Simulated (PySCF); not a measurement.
SMILES [CH2][Se]CC, doublet, PBE0/def2-SVP optimised geometry.

```
11

C      1.33    -1.37     0.00
Se    -0.51    -1.37     0.00
C     -0.81     0.56     0.00
C     -0.45     1.25     1.30
H      1.83    -2.33     0.09
H      1.88    -0.49    -0.35
H     -0.25     0.97    -0.85
H     -1.88     0.68    -0.23
H      0.62     1.10     1.54
H     -0.63     2.33     1.23
H     -1.04     0.85     2.14
```

Density from unrestricted PBE0/def2-TZVP (PySCF 2.14.0) at that geometry.

Minimum of the electron density along straight lines between bonded atoms, close to the bond critical point (lines longer than 1.1 times the sum of covalent radii, or with two minima, are not listed):

```json
[
 {"bond": "C1–Se2", "length / Å": "1.845", "ρ at the minimum / e bohr⁻³": "0.177", "∇²ρ there / e bohr⁻⁵": "-0.20", "position (fraction from the first atom)": "0.50"},
 {"bond": "Se2–C3", "length / Å": "1.955", "ρ at the minimum / e bohr⁻³": "0.150", "∇²ρ there / e bohr⁻⁵": "-0.17", "position (fraction from the first atom)": "0.52"},
 {"bond": "C3–C4", "length / Å": "1.516", "ρ at the minimum / e bohr⁻³": "0.250", "∇²ρ there / e bohr⁻⁵": "-0.63", "position (fraction from the first atom)": "0.51"},
 {"bond": "C1–H5", "length / Å": "1.091", "ρ at the minimum / e bohr⁻³": "0.276", "∇²ρ there / e bohr⁻⁵": "-0.94", "position (fraction from the first atom)": "0.65"},
 {"bond": "C1–H6", "length / Å": "1.092", "ρ at the minimum / e bohr⁻³": "0.274", "∇²ρ there / e bohr⁻⁵": "-0.93", "position (fraction from the first atom)": "0.65"},
 {"bond": "C3–H7", "length / Å": "1.101", "ρ at the minimum / e bohr⁻³": "0.275", "∇²ρ there / e bohr⁻⁵": "-0.93", "position (fraction from the first atom)": "0.65"},
 {"bond": "C3–H8", "length / Å": "1.101", "ρ at the minimum / e bohr⁻³": "0.275", "∇²ρ there / e bohr⁻⁵": "-0.93", "position (fraction from the first atom)": "0.65"},
 {"bond": "C4–H9", "length / Å": "1.100", "ρ at the minimum / e bohr⁻³": "0.273", "∇²ρ there / e bohr⁻⁵": "-0.92", "position (fraction from the first atom)": "0.64"},
 {"bond": "C4–H10", "length / Å": "1.103", "ρ at the minimum / e bohr⁻³": "0.270", "∇²ρ there / e bohr⁻⁵": "-0.90", "position (fraction from the first atom)": "0.64"},
 {"bond": "C4–H11", "length / Å": "1.100", "ρ at the minimum / e bohr⁻³": "0.273", "∇²ρ there / e bohr⁻⁵": "-0.92", "position (fraction from the first atom)": "0.64"}
]
```
